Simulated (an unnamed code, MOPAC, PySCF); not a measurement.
Bond stretch in AsH, triplet.

Levels of theory: FCI = unnamed code with full CI/cc-pVTZ, cores with 3d frozen; UHF/cc-pVTZ (unnamed code); UMP2 = unnamed code with MP2 on UHF/cc-pVTZ, cores with 3d frozen; UCCSD = unnamed code with CCSD on UHF/cc-pVTZ, cores with 3d frozen; UCCSD(T) = CCSD(T) on UHF/cc-pVTZ, cores with 3d frozen run with the unnamed code; CASSCF(6,5)/cc-pVTZ (unnamed code); MRCISD+Q = FIC MRCISD+Q on CASSCF(6,5)/cc-pVTZ, cores with 3d frozen (unnamed code); NEVPT2 = SC NEVPT2 on CASSCF(6,5)/cc-pVTZ, cores with 3d frozen run with the unnamed code; NEVPT4(SD) = FIC NEVPT4(SD) on CASSCF(6,5)/cc-pVTZ, cores with 3d frozen (unnamed code); UCCSDT = unnamed code with CCSDT on UHF/cc-pVTZ, cores with 3d frozen; UCCSDT(Q) = unnamed code with CCSDT(Q) on UHF/cc-pVTZ, cores with 3d frozen; UKS-PBE = unrestricted PBE/cc-pVTZ (unnamed code); UKS-BLYP = unnamed code with unrestricted BLYP/cc-pVTZ; PM6, unrestricted, heats of formation (MOPAC); UKS-B3LYP/6-31G* = unrestricted B3LYP/6-31G*, spherical d (PySCF); UHF/3-21G = unrestricted Hartree-Fock/3-21G (PySCF); UKS-B3LYP/LANL2DZ = unrestricted B3LYP/LANL2DZ, with its core potentials past Ne in PySCF 2.14.0; UHF/6-31G* = unrestricted Hartree-Fock/6-31G*, spherical d (PySCF 2.14.0).

Minimum and curvature come from a quartic fit to the scan points round the minimum, the wavenumber from the most abundant isotopes. The energy at the longest distance isn't given for restricted levels, nor where a curve turns over.

| method | R at the minimum / Å | force constant / mdyn Å⁻¹ | E(5.08 Å) − E(min) / kcal/mol | harmonic wavenumber / cm⁻¹ |
|---|---|---|---|---|
| FCI | 1.536 | 2.69 | 64.2 | 2140 |
| UHF | 1.517 | 3.06 | 43.9 | 2280 |
| UMP2 | 1.525 | 2.91 | 59.2 | 2230 |
| UCCSD | 1.533 | 2.75 | 63.2 | 2170 |
| UCCSD(T) | 1.535 | 2.71 | 63.8 | 2150 |
| CASSCF(6,5) | 1.548 | 2.50 | 53.6 | 2060 |
| MRCISD+Q | 1.535 | 2.70 | 64.0 | 2150 |
| NEVPT2 | 1.541 | 2.63 | 60.5 | 2120 |
| NEVPT4(SD) | 1.536 | 2.68 | 63.3 | 2140 |
| UCCSDT | 1.536 | 2.70 | 63.8 | 2140 |
| UCCSDT(Q) | 1.536 | 2.69 | 63.9 | 2140 |
| UKS-PBE | 1.546 | 2.56 | 67.9 | 2090 |
| UKS-BLYP | 1.549 | 2.49 | 70.3 | 2060 |
| PM6 | 1.512 | 3.17 | 80.3 | 2320 |
| UKS-B3LYP/6-31G* | 1.546 | 2.69 | 68.8 | 2140 |
| UHF/3-21G | 1.537 | 2.53 | 35.0 | 2080 |
| UKS-B3LYP/LANL2DZ | 1.567 | 2.43 | 64.5 | 2040 |
| UHF/6-31G* | 1.522 | 3.10 | 41.7 | 2300 |

The unrestricted determinant behind UHF, UMP2, UCCSD, UCCSD(T), UCCSDT, UCCSDT(Q), UHF/6-31G* is spin-contaminated at 2.02 to 5.08 Å (<S²> up to 3.0, against 2.00 for a pure triplet). The unrestricted determinant behind UKS-PBE, UKS-BLYP, UKS-B3LYP/6-31G*, UKS-B3LYP/LANL2DZ is spin-contaminated at 2.42 to 5.08 Å (<S²> up to 3.0, against 2.00 for a pure triplet). The unrestricted determinant behind UHF/3-21G is spin-contaminated at 1.89 to 5.08 Å (<S²> up to 3.0, against 2.00 for a pure triplet).
